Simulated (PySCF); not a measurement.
Gas-phase reaction: In(CH3)3 + C6H6 = InCH3 + 2 C4H6 (butadiene)

Computed with PySCF and rigid-rotor harmonic-oscillator thermochemistry at 1 bar. † marks an energy on the PBE0/def2-TZVP geometry and frequencies. MP2 freezes the core. All species are closed-shell singlets. B3LYP is the form with VWN-RPA correlation. In: scalar-relativistic def2 core potential, no spin-orbit coupling. InCH3: computed as isolated molecules; such fragments, hydroxides, amides, oligomers or adducts are transient or little studied in the gas. MP2 isn't extrapolated to the basis-set limit.

B3LYP/def2-TZVP† gives ΔH°(298 K) = 183 kJ.

### Question
What do M06-2X/def2-TZVP†, PBE0/def2-SVP†, MP2/def2-TZVPP† give?

### Answer
M06-2X/def2-TZVP†: 232 kJ; PBE0/def2-SVP†: 246 kJ; MP2/def2-TZVPP†: 274 kJ. For scale, ΔH°(298 K) is 183 kJ at this level, 241 kJ at ωB97M-V/def2-TZVP†, and runs from 155 to 287 kJ over the 15 levels computed.
